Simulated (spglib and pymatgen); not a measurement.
```cif
data_Bi4F12
_chemical_formula_sum 'Bi4 F12'
_space_group_name_H-M_alt 'Pnma'
_space_group_IT_number 62
_space_group_name_Hall '-P 2ac 2n'
_cell_length_a 6.54765
_cell_length_b 7.06834
_cell_length_c 4.67482
_cell_angle_alpha 90.000
_cell_angle_beta 90.000
_cell_angle_gamma 90.000
loop_
_atom_site_label
_atom_site_type_symbol
_atom_site_symmetry_multiplicity
_atom_site_Wyckoff_symbol
_atom_site_fract_x
_atom_site_fract_y
_atom_site_fract_z
_atom_site_occupancy
Bi1 Bi 4 c 0.36466 0.25000 0.04375 1
F1 F 8 d 0.16554 0.06130 0.36853 1
F2 F 4 c 0.02992 0.25000 0.89185 1
```

Q: Which lines does a powder of this crystal give with Cu Kα radiation (λ = 1.54184 Å)?

A: Simulated powder pattern, Cu Kα, λ = 1.54184 Å (kinematic, ideal powder, no thermal factors, no anomalous dispersion; the 30 strongest lines at most, above 1 %, up to 2θ = 90°):

```json
[
 {"2θ (°)": "22.81", "d (Å)": "3.899", "I/Imax (%)": "10", "hkl": "(011)"},
 {"2θ (°)": "23.38", "d (Å)": "3.805", "I/Imax (%)": "56", "hkl": "(101)"},
 {"2θ (°)": "25.20", "d (Å)": "3.534", "I/Imax (%)": "54", "hkl": "(020)"},
 {"2θ (°)": "26.61", "d (Å)": "3.350", "I/Imax (%)": "100", "hkl": "(111)"},
 {"2θ (°)": "30.08", "d (Å)": "2.971", "I/Imax (%)": "61", "hkl": "(210)"},
 {"2θ (°)": "34.64", "d (Å)": "2.589", "I/Imax (%)": "28", "hkl": "(121)"},
 {"2θ (°)": "38.52", "d (Å)": "2.337", "I/Imax (%)": "15", "hkl": "(002)"},
 {"2θ (°)": "42.31", "d (Å)": "2.136", "I/Imax (%)": "8.7", "hkl": "(221)"},
 {"2θ (°)": "43.04", "d (Å)": "2.102", "I/Imax (%)": "13", "hkl": "(112)"},
 {"2θ (°)": "45.27", "d (Å)": "2.003", "I/Imax (%)": "36", "hkl": "(131)"},
 {"2θ (°)": "45.89", "d (Å)": "1.978", "I/Imax (%)": "24", "hkl": "(301)"},
 {"2θ (°)": "46.59", "d (Å)": "1.950", "I/Imax (%)": "18", "hkl": "(022)"},
 {"2θ (°)": "47.55", "d (Å)": "1.912", "I/Imax (%)": "27", "hkl": "(230)"},
 {"2θ (°)": "47.76", "d (Å)": "1.904", "I/Imax (%)": "14", "hkl": "(311)"},
 {"2θ (°)": "48.73", "d (Å)": "1.869", "I/Imax (%)": "9.8", "hkl": "(122)"},
 {"2θ (°)": "49.63", "d (Å)": "1.837", "I/Imax (%)": "28", "hkl": "(212)"},
 {"2θ (°)": "51.73", "d (Å)": "1.767", "I/Imax (%)": "10", "hkl": "(040)"},
 {"2θ (°)": "53.06", "d (Å)": "1.726", "I/Imax (%)": "20", "hkl": "(321)"},
 {"2θ (°)": "56.19", "d (Å)": "1.637", "I/Imax (%)": "6.8", "hkl": "(400)"},
 {"2θ (°)": "57.50", "d (Å)": "1.603", "I/Imax (%)": "8.6", "hkl": "(141)"},
 {"2θ (°)": "61.19", "d (Å)": "1.515", "I/Imax (%)": "7.0", "hkl": "(331)"},
 {"2θ (°)": "62.53", "d (Å)": "1.485", "I/Imax (%)": "7.4", "hkl": "(420)"},
 {"2θ (°)": "62.78", "d (Å)": "1.480", "I/Imax (%)": "14", "hkl": "(232)"},
 {"2θ (°)": "66.31", "d (Å)": "1.410", "I/Imax (%)": "6.4", "hkl": "(042)"},
 {"2θ (°)": "71.61", "d (Å)": "1.318", "I/Imax (%)": "9.9", "hkl": "(341)"},
 {"2θ (°)": "72.28", "d (Å)": "1.307", "I/Imax (%)": "8.7", "hkl": "(223)"},
 {"2θ (°)": "75.90", "d (Å)": "1.254", "I/Imax (%)": "7.9", "hkl": "(422)"},
 {"2θ (°)": "76.78", "d (Å)": "1.241", "I/Imax (%)": "7.2", "hkl": "(511)"},
 {"2θ (°)": "85.60", "d (Å)": "1.135", "I/Imax (%)": "6.5", "hkl": "(252)"},
 {"2θ (°)": "87.80", "d (Å)": "1.112", "I/Imax (%)": "6.8", "hkl": "(531)"}
]
```

The structure is the DFT-relaxed one (GGA, GGA+U or r2SCAN) of Materials Project entry mp-23237. Worked out with spglib and pymatgen to 0.01 Å.
